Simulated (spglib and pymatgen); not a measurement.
```cif
data_Eu6O36Rh6Sr18
_chemical_formula_sum 'Sr18 Eu6 Rh6 O36'
_space_group_name_H-M_alt 'R-3c :H'
_space_group_IT_number 167
_space_group_name_Hall '-R 3 2"c'
_cell_length_a 9.88983
_cell_length_b 9.88983
_cell_length_c 11.64457
_cell_angle_alpha 90.000
_cell_angle_beta 90.000
_cell_angle_gamma 120.000
loop_
_atom_site_label
_atom_site_type_symbol
_atom_site_symmetry_multiplicity
_atom_site_Wyckoff_symbol
_atom_site_fract_x
_atom_site_fract_y
_atom_site_fract_z
_atom_site_occupancy
Sr1 Sr 18 e 0.36876 0.36876 0.25000 1
Eu1 Eu 6 a 0.00000 0.00000 0.25000 1
Rh1 Rh 6 b 0.00000 0.00000 0.00000 1
O1 O 36 f 0.18209 0.15755 0.10692 1
```

What layers does a cut along (001) meet, and what is the surface unit cell?

Surface mesh 9.890 Å × 9.890 Å, angle 120.0°, area 84.70 Å². The stacking repeats (up to a lateral shift) every 3.882 Å. Layers (atoms within 0.1 Å grouped), per mesh:

```json
[
 {"layer": "1", "height (Å)": "0.00", "atoms": "Rh", "formal charge": "+3", "gap to next (Å)": "0.70"},
 {"layer": "2", "height (Å)": "0.70", "atoms": "O3", "formal charge": "-6", "gap to next (Å)": "0.27"},
 {"layer": "3", "height (Å)": "0.97", "atoms": "Eu Sr3", "formal charge": "+9", "gap to next (Å)": "0.27"},
 {"layer": "4", "height (Å)": "1.24", "atoms": "O3", "formal charge": "-6", "gap to next (Å)": "0.70"},
 {"layer": "5", "height (Å)": "1.94", "atoms": "Rh", "formal charge": "+3", "gap to next (Å)": "0.70"},
 {"layer": "6", "height (Å)": "2.64", "atoms": "O3", "formal charge": "-6", "gap to next (Å)": "0.27"},
 {"layer": "7", "height (Å)": "2.91", "atoms": "Eu Sr3", "formal charge": "+9", "gap to next (Å)": "0.27"},
 {"layer": "8", "height (Å)": "3.19", "atoms": "O3", "formal charge": "-6", "gap to next (Å)": "0.70"}
]
```

With formal charges Sr +2, Eu +3, Rh +3, O -2: every repeat unit of whole layers carries a dipole, Tasker type III (polar); the ideal cut needs charge compensation.

Structure: Materials Project mp-505615, relaxed with DFT. (spglib and pymatgen; tolerance 0.01 Å.)
